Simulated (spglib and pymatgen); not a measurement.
```cif
data_Ba4O20Y8Zn4
_chemical_formula_sum 'Ba4 Y8 Zn4 O20'
_space_group_name_H-M_alt 'Pnma'
_space_group_IT_number 62
_space_group_name_Hall '-P 2ac 2n'
_cell_length_a 12.46346
_cell_length_b 5.77160
_cell_length_c 7.17136
_cell_angle_alpha 90.000
_cell_angle_beta 90.000
_cell_angle_gamma 90.000
loop_
_space_group_symop_operation_xyz
  'x, y, z'
  '-x, -y, -z'
  '-x+1/2, -y, z+1/2'
  'x+1/2, y, -z+1/2'
  'x+1/2, -y+1/2, -z+1/2'
  '-x+1/2, y+1/2, z+1/2'
  '-x, y+1/2, -z'
  'x, -y+1/2, z'
loop_
_atom_site_label
_atom_site_type_symbol
_atom_site_symmetry_multiplicity
_atom_site_Wyckoff_symbol
_atom_site_fract_x
_atom_site_fract_y
_atom_site_fract_z
_atom_site_occupancy
Ba1 Ba 4 c 0.10149 0.75000 0.07713 1
Y1 Y 4 c 0.07445 0.25000 0.39916 1
Y2 Y 4 c 0.29193 0.25000 0.11822 1
Zn1 Zn 4 c 0.14973 0.25000 0.80836 1
O1 O 4 c 0.10014 0.25000 0.07432 1
O2 O 8 d 0.22479 0.50073 0.35743 1
O3 O 8 d 0.06612 0.00211 0.66337 1
```

Task: With the formal charges Ba +2, Y +3, Zn +2, O -2, give the electrostatic site potentials and the Ewald energy per formula unit.

Result: Ewald energy -238.68 eV per BaY2ZnO5 (-23029 kJ/mol). Potentials: Ba (4c) -17.74 V, Y (4c at 0.074, 0.250, 0.399) -31.00 V, Y (4c at 0.292, 0.250, 0.118) -29.95 V, Zn (4c) -24.44 V, O (4c) 20.38 V, O (8d at 0.225, 0.501, 0.357) 21.19 V, O (8d at 0.066, 0.002, 0.663) 21.16 V (zero of potential: the cell average). This is the point-charge term alone, without repulsion, polarisation or covalency.

The structure is the DFT-relaxed one (GGA, GGA+U or r2SCAN) of Materials Project entry mp-6121. Worked out with spglib and pymatgen to 0.01 Å.
